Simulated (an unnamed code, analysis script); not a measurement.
# Calculated records

```json
{"subject": "Magnetovolume effects in FePt (Tetraferroplatinum)", "lattice_ang": [[2.7235, 0.0, 0.0], [0.0, 2.7235, 0.0], [0.0, 0.0, 3.72]], "atoms": [["Fe", 0.0, 0.0, 0.0], ["Pt", 0.5, 0.5, 0.5]], "method": "PBE, PAW set soft_1; collinear runs of a cell scaled along its periodic directions, from three starts (and 3 further levels or steps)", "program": "unnamed code and analysis script 1", "settings_of_one_run": "cutoff 420 eV, 15×15×11 k-mesh, Fermi-Dirac occupations, smearing width 0.05 eV, starting moments 2.8 0 μB", "notes": "The program’s warnings: stress SCF threshold loose. Both magnetic starts, which share one pattern of signs, end on one state at every size; other orders were not tried. Without spin the lowest energy lies at 0.94, under the magnetic state’s 1.03: moments expand the cell. The cell’s shape and the atoms were not relaxed.", "results": {"lowest_run": "factor 1.03, initial moments", "largest_moment_initial_start": "2.47 μB at 0.82 to 3.24 μB at 1.2", "gain_by_magnetism": "74.5 to 607.4 meV/atom"}}
```

Wall times in the study that this comes from, which may hold more runs than are used here (unnamed code, FePt, 2 atoms, cutoff 420 eV), on shared hosts:

| run | level | k-mesh | hardware | runs | wall time |
| --- | --- | --- | --- | --- | --- |
| SCF | PBE, spin-polarised | 12×12×9 | 2 threads of Arm Neoverse V2 | 1 | 7.2 s |
| SCF, from a saved state | PBE, spin-polarised | 14×14×10 | 2 threads of Arm Neoverse V2 | 1 | 5.2 s |
| SCF | PBE, spin-polarised | 15×15×11 | 1 thread of Arm Neoverse V2 | 18 | 17 to 45 s each |
| SCF | PBE | 15×15×11 | 1 thread of Arm Neoverse V2 | 9 | 6.8 to 9.2 s each |

Each time is that of one step. Some steps read the files of earlier runs, which need not all be listed here.

[Logs and program files are shortened in this print: banners, set-up blocks, solver, clock and traceback lines can be left out without a mark of their own.]

[Logs are printed without paths, hosts, clocks, repeated set-up lines and the standing remarks that a program may print on its own settings, such as how far it seeks lower states.]

[Hosts, paths, dates, database ids (printed as entryN), source tags and the programs' standing remarks are cut or masked in the printed files.]
